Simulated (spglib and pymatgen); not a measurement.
Simulated powder pattern, Cu Kα1, λ = 1.54056 Å (kinematic, ideal powder, no thermal factors, no anomalous dispersion; the 14 strongest lines at most, above 1 %, up to 2θ = 90°):

```json
[
 {"2θ (°)": "10.92", "I/Imax (%)": "63"},
 {"2θ (°)": "25.94", "I/Imax (%)": "24"},
 {"2θ (°)": "26.87", "I/Imax (%)": "17"},
 {"2θ (°)": "27.08", "I/Imax (%)": "100"},
 {"2θ (°)": "30.26", "I/Imax (%)": "46"},
 {"2θ (°)": "30.91", "I/Imax (%)": "44"},
 {"2θ (°)": "31.18", "I/Imax (%)": "18"},
 {"2θ (°)": "36.73", "I/Imax (%)": "17"},
 {"2θ (°)": "37.70", "I/Imax (%)": "44"},
 {"2θ (°)": "38.23", "I/Imax (%)": "17"},
 {"2θ (°)": "40.54", "I/Imax (%)": "35"},
 {"2θ (°)": "47.36", "I/Imax (%)": "33"},
 {"2θ (°)": "50.34", "I/Imax (%)": "26"},
 {"2θ (°)": "51.83", "I/Imax (%)": "20"}
]
```

Problem. To which candidate does the pattern belong?
A) CsPrCdSe3, Cmcm (No. 63), a = 4.4343 Å, b = 16.3824 Å, c = 11.5532 Å, α = β = γ = 90.00°
B) CsYCdSe3, Cmcm (No. 63), a = 4.3084 Å, b = 16.3816 Å, c = 11.2284 Å, α = β = γ = 90.00°
C) CsCeCdSe3, Cmcm (No. 63), a = 4.4467 Å, b = 16.1870 Å, c = 11.5632 Å, α = β = γ = 90.00°
D) CsSmCdSe3, Cmcm (No. 63), a = 4.3628 Å, b = 16.3696 Å, c = 11.3859 Å, α = β = γ = 90.00°

Solution. C, CsCeCdSe3, Cmcm (No. 63), a = 4.4467 Å, b = 16.1870 Å, c = 11.5632 Å, α = β = γ = 90.00°

Other candidates: CsPrCdSe3, DFT-relaxed, Materials Project mp-11118; CsYCdSe3, DFT-relaxed, Materials Project mp-11116; CsSmCdSe3, DFT-relaxed, Materials Project mp-510062.

The structure is the DFT-relaxed one (GGA, GGA+U or r2SCAN) of Materials Project entry mp-574426. (spglib and pymatgen; tolerance 0.01 Å.)
